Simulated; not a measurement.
PBE against PBE0 for Al2(mu-OMe)2(OH)4, multiplicity 1. Each level is taken at its own relaxed geometries (where no basis is named, def2-SVP; DFT functionals carry a dispersion term only where D3 is named).

The structure compared is the lowest at PBE0 among those that both levels reach and that pass the checks made (modes over 15 cm⁻¹, clear bonding, no singlet with degenerate open orbitals and, where defined, T1 under 0.022 for singlets or 0.03 for open shells and <S²> within 0.1 of the pure value). Its geometry at PBE0:

```xyz
20

Al     0.0889     1.0881    -0.8814
Al    -0.0889    -1.0882     0.8813
O     -1.1598     0.2464     0.1826
C     -2.3245     0.8138     0.7515
H     -2.2591     1.9115     0.7097
H     -3.2193     0.4784     0.2048
H     -2.4099     0.5050     1.8046
O      0.3215     2.6515    -0.2258
H      0.5007     3.4059    -0.7885
O     -0.0205     0.9783    -2.5848
H     -0.2253     0.1857    -3.0809
O      1.1597    -0.2464    -0.1827
C      2.3246    -0.8137    -0.7514
H      2.2594    -1.9114    -0.7093
H      2.4099    -0.5052    -1.8046
H      3.2193    -0.4780    -0.2048
O      0.0204    -0.9783     2.5847
H      0.2252    -0.1858     3.0808
O     -0.3216    -2.6515     0.2257
H     -0.5008    -3.4060     0.7884
```
Charge 0, spin multiplicity 1.

```
quantity                                                                                                                             PBE   PBE0  PBE − PBE0
---------------------------------------------------------------------------------------------------------------------------------  -----  -----  ----------
Al2(mu-OMe)2(OH)4 (C2h) above Al2(mu-OMe)2(OH)4 (Ci) [another conformation, H–O–Al–O torsions 28/63° against 8/43/49°] (kcal/mol)    5.7    5.7         0.0
mean C–H bond (Å)                                                                                                                  1.109  1.101      +0.009
shortest O–Al bond (Å)                                                                                                             1.727  1.710      +0.017
longest O–Al bond (Å)                                                                                                              1.866  1.848      +0.018
mean O–C bond (Å)                                                                                                                  1.430  1.415      +0.015
mean O–H bond (Å)                                                                                                                  0.969  0.958      +0.011
highest mode (cm⁻¹)                                                                                                                 3824   3997        -173
harmonic zero-point energy (kcal/mol)                                                                                              86.69  89.83       -3.14
```

Energy differences are electronic, without zero-point terms. The ab initio and DFT runs are restricted. PBE started from a stationary point reached with GFN2-xTB; PBE0 started from a stationary point reached with GFN2-xTB. Only some starts were tried; other isomers or loose complexes may lie lower. Modes are matched by rank, not by symmetry. 

PBE0 is itself an approximate functional, so these are differences between two approximations. Differences are taken before rounding.
Bonds are judged by distance (1.2 times the sum of covalent radii, 1.32 for bridging hydrogen, 1.5 where pieces are held stiffly; atoms across a flat four-ring of two O, N, S or halogen bridges, and doubly bridged s-block atoms, are not joined).
